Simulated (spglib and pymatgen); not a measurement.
Space group P-3m1 (No. 164); a = b = 4.233 Å, c = 16.278 Å, α = β = 90.00°, γ = 120.00°

| atom | site | symmetry | x | y | z |
|---|---|---|---|---|---|
| Li | 2d | 3m. | 0.3333 | 0.6667 | 0.2089 |
| Li | 2d | 3m. | 0.6667 | 0.3333 | 0.4592 |
| Li | 2d | 3m. | 0.6667 | 0.3333 | 0.2922 |
| Li | 2d | 3m. | 0.3333 | 0.6667 | 0.0424 |
| Zn | 2c | 3m. | 0.0000 | 0.0000 | 0.1272 |
| Zn | 2c | 3m. | 0.0000 | 0.0000 | 0.3775 |
| Si | 2d | 3m. | 0.6667 | 0.3333 | 0.1253 |
| Si | 2d | 3m. | 0.3333 | 0.6667 | 0.3754 |

Question: Decompose the zone-centre vibrations into irreducible representations and say which are IR or Raman active.

Answer: Point group -3m, 16 atoms in the primitive cell, 48 modes. Γ = 8A1g + 8Eg + 8A2u + 8Eu. Acoustic: A2u + Eu. IR active: 7A2u + 7Eu. Raman active: 8A1g + 8Eg. Silent: none. (Labels as in phonopy's character tables, standard setting.)

The structure is the DFT-relaxed one (GGA, GGA+U or r2SCAN) of Materials Project entry mp-571566. By spglib and pymatgen, symprec 0.01 Å.
